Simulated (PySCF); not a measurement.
Gas-phase reaction: 2 SiCl₃ + Si₂H₆ = 2 H₃SiSiCl₃

Computed with PySCF and rigid-rotor harmonic-oscillator thermochemistry at 1 bar. † marks an energy on the PBE0/def2-TZVP geometry and frequencies; other levels use their own. 6-31G* has spherical d functions here. Open shells (unrestricted): SiCl₃ (multiplicity 2); the rest are closed-shell singlets. B3LYP is the form with VWN-RPA correlation. H₃SiSiCl₃: computed as isolated molecules; such fragments, hydroxides, amides, oligomers or adducts are transient or little studied in the gas. The harmonic model lacks anharmonicity and excited electronic states, which grow with temperature; levels with a mode under 35 cm⁻¹ are left out. Internal rotation in Si₂H₆, H₃SiSiCl₃ is treated as a harmonic vibration of one conformer, which makes the entropy rough.

ΔH° and ΔS° at 298 K: B3LYP/6-31G* -289 kJ, -166 J/K; B3LYP/def2-TZVP† -284 kJ, -161 J/K; BLYP/def2-TZVP† -265 kJ, -161 J/K; HF/6-31G* -247 kJ, -167 J/K.

**Question.** With the heat capacities included, give log10 K (1 bar) at 500, 800, 1000, 2000, 2500 K from B3LYP/6-31G*, B3LYP/def2-TZVP†, BLYP/def2-TZVP†, HF/6-31G*.

**Answer.** 
| T (K) | B3LYP/6-31G* | B3LYP/def2-TZVP† | BLYP/def2-TZVP† | HF/6-31G* |
|---|---|---|---|---|
| 500 | 21.6 | 21.3 | 19.3 | 17.2 |
| 800 | 10.5 | 10.4 | 9.1 | 7.7 |
| 1000 | 6.8 | 6.8 | 5.8 | 4.6 |
| 2000 | -0.3 | -0.2 | -0.7 | -1.4 |
| 2500 | -1.6 | -1.5 | -1.9 | -2.6 |
